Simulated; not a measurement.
## Cost against accuracy: kpoints.mp_grid.grid for BeS (P6_3/mmc, 4 atoms in the cell)

```
CELL_PARAMETERS angstrom
      3.36625     0.00000     0.00000
     -1.68312     2.91526     0.00000
      0.00000     0.00000     4.69173
ATOMIC_POSITIONS crystal
  Be 0.00000 0.00000 0.00000
  Be 0.00000 0.00000 0.50000
  S  0.33333 0.66667 0.25000
  S  0.66667 0.33333 0.75000
```

Method: PBEsol, default PAW files made with PBE (plane waves).

Base settings: kpoints.mp_grid.grid = 9 9 6; hamiltonian.xc = pbesol; hamiltonian.pseudopotentials = {kind: paw} (the program's default PAW files); scf.occupations.method = methfessel_paxton; scf.occupations.width = 0.272 eV.

Misses are taken against the tightest run, 27 27 17, which need not be fully converged itself. The energy is the free energy per atom.

The count of work is k-points × plane waves × bands × iterations; it is no time, and leaves out set-up, grids and terms that scale otherwise. 

The starting cell was generated: these elements placed on a structure prototype, without a prior relaxation; it need not be a known phase or ordering of this composition. Its lattice was rescaled by a random factor within 2.5 % of one. In the base run, with a pressure of about 6 GPa the cell is away from its equilibrium volume at this level. The program's pressure includes its estimate of the finite-basis (Pulay) stress. A gap is left out here, as mesh or smearing make it unsure.

```tsv
kpoints.mp_grid.grid	energy less reference (meV/atom)	pressure less reference (GPa)	count of work / reference
1 1 1	4617.13	56.96	0.0027
2 2 2	375.08	6.24	0.0071
3 3 2	92.01	1.91	0.011
4 4 2	28.83	0.93	0.019
4 4 3	23.07	0.33	0.017
5 5 3	10.04	0.19	0.015
6 6 4	1.74	0.03	0.031
8 8 5	0.43	0.01	0.044
9 9 6	0.12	0.00	0.071
11 11 7	0.02	0.00	0.095
12 12 8	0.01	0.00	0.14
15 15 9	0.00	0.00	0.20
18 18 11	0.00	0.00	0.33
22 22 14	0.00	0.00	0.62
27 27 17	0.00	0.00	1.0
```

Coarsest setting among those run that, with all tighter ones, holds the energy within 5 meV/atom of the reference: 6 6 4, off by 1.7 meV/atom; it needs 0.031 of the reference's count of work.

Coarsest setting among those run that, with all tighter ones, holds the energy within 1 meV/atom of the reference: 8 8 5, off by 0.43 meV/atom; it needs 0.044 of the reference's count of work.

The step from 1 1 1 to 3 3 2: it takes the miss in the energy from 4600 to 92 meV/atom, for 4.0 times the count of work.

Keys are those of the program.
